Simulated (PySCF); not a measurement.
Gas-phase reaction: N + SiH3 + 2 H → H3SiNH2

Method: PySCF energies plus ideal-gas RRHO corrections (1 bar). † marks an energy on the PBE0/def2-TZVP geometry and frequencies; other levels use their own. MP2 and CCSD(T) freeze the core. 6-31G* has spherical d functions here. Open shells (unrestricted): N (multiplicity 4), SiH3 (multiplicity 2), H (multiplicity 2); the rest are closed-shell singlets. B3LYP is the form with VWN-RPA correlation. H3SiNH2: computed as isolated molecules; such fragments, hydroxides, amides, oligomers or adducts are transient or little studied in the gas. MP2 isn't extrapolated to the basis-set limit; its ΔH°(298 K) is -1046.8 kJ in def2-SVP and -1123.7 kJ in def2-TZVPP. CCSD(T) isn't extrapolated to the basis-set limit; its ΔH°(298 K) is -1040.1 kJ in def2-SVP and -1110.9 kJ in def2-TZVPP. The harmonic model lacks anharmonicity and excited electronic states, which grow with temperature; levels with a mode under 35 cm⁻¹ are left out. Internal rotation in H3SiNH2 is treated as a harmonic vibration of one conformer, which makes the entropy rough.

ΔH° and ΔS° at 298 K: B3LYP/6-31G* -1107 kJ, -337 J/K; B3LYP/def2-TZVP† -1141 kJ, -335 J/K; CCSD(T)/def2-TZVPP† -1111 kJ, -335 J/K; MP2/def2-SVP† -1047 kJ, -335 J/K; MP2/def2-TZVPP† -1124 kJ, -335 J/K; PBE/def2-TZVP† -1150 kJ, -335 J/K.

**Question.** With the heat capacities included, give log10 K (1 bar) at 1200, 1400, 1600, 1800, 2000 K from B3LYP/6-31G*, B3LYP/def2-TZVP†, CCSD(T)/def2-TZVPP†, MP2/def2-SVP†, MP2/def2-TZVPP†, PBE/def2-TZVP†.

**Answer.** 
| T (K) | B3LYP/6-31G* | B3LYP/def2-TZVP† | CCSD(T)/def2-TZVPP† | MP2/def2-SVP† | MP2/def2-TZVPP† | PBE/def2-TZVP† |
|---|---|---|---|---|---|---|
| 1200 | 29.7 | 31.3 | 30.0 | 27.2 | 30.6 | 31.7 |
| 1400 | 22.7 | 24.1 | 23.0 | 20.6 | 23.5 | 24.5 |
| 1600 | 17.5 | 18.7 | 17.8 | 15.7 | 18.2 | 19.0 |
| 1800 | 13.4 | 14.5 | 13.7 | 11.8 | 14.0 | 14.8 |
| 2000 | 10.2 | 11.2 | 10.4 | 8.7 | 10.7 | 11.4 |
